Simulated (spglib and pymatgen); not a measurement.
Na₂GeTeO₆: a form to analyse

Input:

```yaml
crystal:
  lattice:
    - [2.59127, 1.49607, 5.39690]
    - [-2.59127, 1.49607, 5.39690]
    - [0.00000, -2.99214, 5.39690]
  atoms:
    - { symbol: Na, position: [0.85876, 0.85876, 0.85876] }
    - { symbol: Na, position: [0.14078, 0.14078, 0.14078] }
    - { symbol: Ge, position: [0.66221, 0.66221, 0.66221] }
    - { symbol: Te, position: [0.33724, 0.33724, 0.33724] }
    - { symbol: O, position: [0.05887, 0.45780, 0.68849] }
    - { symbol: O, position: [0.45780, 0.68849, 0.05887] }
    - { symbol: O, position: [0.68849, 0.05887, 0.45780] }
    - { symbol: O, position: [0.93548, 0.54477, 0.31561] }
    - { symbol: O, position: [0.54477, 0.31561, 0.93548] }
    - { symbol: O, position: [0.31561, 0.93548, 0.54477] }
```

Problem. Reduce this cell to its standard setting and name the space group.

Solution. Trigonal, point group 3, Pearson symbol hR10; the primitive cell holds 10 atoms. Sites, in one of the equivalent choices of origin:

Space group R3, hexagonal axes (No. 146); a = b = 5.1825 Å, c = 16.1907 Å, α = β = 90.00°, γ = 120.00°

```csv
atom,site,symmetry,x,y,z
Na,3a,3.,0.0000,0.0000,0.1412
Na,3a,3.,0.0000,0.0000,0.8592
Ge,3a,3.,0.0000,0.0000,0.3378
Te,3a,3.,0.0000,0.0000,0.6628
O,9b,1,0.0466,0.3238,0.2649
O,9b,1,0.6163,0.0035,0.0680
```

Coordinates from mp-1221355 of the Materials Project (computed, not measured). (spglib and pymatgen; tolerance 0.01 Å.)
